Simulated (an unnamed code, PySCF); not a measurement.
hydroxy(silylmethyl)silane (CH8OSi2), SMILES O[SiH2]C[SiH3]. Atoms are numbered in the order given.

```xyz
12

O      2.5183     0.5081     0.1941
Si     0.8700     0.6281     0.4377
C     -0.1062    -0.6147    -0.5749
Si    -1.9609    -0.6606    -0.2453
H      2.8509     0.7893    -0.6656
H      0.3773     2.0029     0.1001
H      0.6705     0.3622     1.8881
H      0.0443    -0.4092    -1.6511
H      0.3067    -1.6224    -0.3840
H     -2.2292    -1.0064     1.1837
H     -2.6301    -1.6785    -1.1116
H     -2.5760     0.6726    -0.5283
```

Coordinates come from a r2SCAN-D4/def2-SVP optimisation. One conformer was computed; it need not be the lowest.

Two levels are set side by side: PBE-D3(BJ)/def2-SVP (unnamed code) and r2SCAN-D4/def2-SVP (unnamed code). Each level has its own optimised geometry; the coordinates shown are those of the second. Frequencies come from the Hessian of PySCF at each geometry. Differences are taken from unrounded values.

| quantity | r2SCAN-D4 | PBE-D3(BJ) | PBE-D3(BJ) minus r2SCAN-D4 |
|---|---|---|---|
| mean bond length (Å) | 1.462 | 1.472 | 0.010 |
| bond O1–Si2 (Å) | 1.671 | 1.686 | 0.015 |
| bond Si2–C3 (Å) | 1.877 | 1.888 | 0.011 |
| bond C3–Si4 (Å) | 1.884 | 1.895 | 0.010 |
| bond O1–H5 (Å) | 0.964 | 0.973 | 0.009 |
| bond Si2–H6 (Å) | 1.499 | 1.510 | 0.011 |
| bond Si2–H7 (Å) | 1.488 | 1.499 | 0.011 |
| bond C3–H8 (Å) | 1.106 | 1.112 | 0.006 |
| bond C3–H9 (Å) | 1.106 | 1.112 | 0.006 |
| bond Si4–H10 (Å) | 1.495 | 1.505 | 0.011 |
| bond Si4–H11 (Å) | 1.495 | 1.506 | 0.011 |
| bond Si4–H12 (Å) | 1.495 | 1.506 | 0.011 |
| highest harmonic wavenumber (cm⁻¹) | 3889 | 3768 | -121 |
| mean harmonic wavenumber (cm⁻¹) | 1210 | 1178 | -32 |
| zero-point energy (kcal/mol) | 51.88 | 50.51 | -1.37 |
